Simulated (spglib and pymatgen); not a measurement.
## CaTcO₃ structure problem

A powder of CaTcO3 is trigonal.

Simulated powder pattern, Ag Kα, λ = 0.560885 Å (kinematic, ideal powder, no thermal factors, no anomalous dispersion; the 18 strongest lines at most, above 1 %, up to 2θ = 30°):

```
2θ (°)  I/Imax (%)
------  ----------
8.23            72
11.58           91
11.71          100
13.65          7.2
16.50           70
18.38           15
18.54           23
20.13           31
20.20           47
20.43           21
23.28           18
23.54           21
24.73          8.8
24.85          4.1
25.10          4.5
26.13           18
26.31           20
28.67          8.4
```

Task: Index the lines and give the lattice centring and cell parameters.

Result: Centring R, a = b = 5.5595 Å, c = 13.3964 Å, α = β = 90.00°, γ = 120.00°. Lines: 8.23° (0 1 -1 2), 11.58° (1 1 -2 0), 11.71° (1 0 -1 4), 13.65° (1 1 -2 3), 16.50° (0 2 -2 4), 18.38° (1 2 -3 2), 18.54° (1 1 -2 6), 20.13° (3 0 -3 0), 20.20° (2 1 -3 4), 20.43° (0 1 -1 8), 23.28° (2 2 -4 0), 23.54° (2 0 -2 8), 24.73° (3 1 -4 2), 24.85° (0 3 -3 6)+(3 0 -3 6), 25.10° (1 0 -1 10), 26.13° (1 3 -4 4), 26.31° (1 2 -3 8), 28.67° (4 0 -4 4). The structure behind the pattern has space group R3c, hexagonal axes (No. 161); the lines alone need not fix it.

Coordinates from mp-998543 of the Materials Project (computed, not measured). Worked out with spglib and pymatgen to 0.01 Å.
